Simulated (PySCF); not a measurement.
Gas-phase reaction: InH3 + 3 HBr + 3 C6H6 → InBr3 + 6 C3H4 (propyne)

Energies from PySCF (xtb for GFN2), thermal terms from the rigid-rotor harmonic-oscillator model, ideal gas at 1 bar. † marks an energy on the PBE0/def2-TZVP geometry and frequencies; other levels use their own. MP2 and CCSD(T) freeze the core. All species are closed-shell singlets. In: scalar-relativistic def2 core potential, no spin-orbit coupling. Br: all electrons, no relativistic terms. InH3: computed as isolated molecules; such fragments, hydroxides, amides, oligomers or adducts are transient or little studied in the gas. MP2 isn't extrapolated to the basis-set limit. CCSD(T) isn't extrapolated to the basis-set limit.

```json
[
 {"level": "BLYP/def2-TZVP†", "ΔH°(298 K), kJ": "484"},
 {"level": "CCSD(T)/def2-SVP†", "ΔH°(298 K), kJ": "___"},
 {"level": "GFN2-xTB", "ΔH°(298 K), kJ": "452"},
 {"level": "M06-2X/def2-TZVP†", "ΔH°(298 K), kJ": "___"},
 {"level": "MP2/def2-SVP†", "ΔH°(298 K), kJ": "581"},
 {"level": "PBE/def2-TZVP†", "ΔH°(298 K), kJ": "___"},
 {"level": "PBE0/def2-TZVP", "ΔH°(298 K), kJ": "619"},
 {"level": "LDA/def2-TZVP†", "ΔH°(298 K), kJ": "___"},
 {"level": "ωB97M-V/def2-TZVP†", "ΔH°(298 K), kJ": "550"}
]
```

Question: Some entries are withheld; supply them.

Answer: 
- CCSD(T)/def2-SVP†, ΔH°(298 K), kJ: 570
- M06-2X/def2-TZVP†, ΔH°(298 K), kJ: 462
- PBE/def2-TZVP†, ΔH°(298 K), kJ: 598
- LDA/def2-TZVP†, ΔH°(298 K), kJ: 763
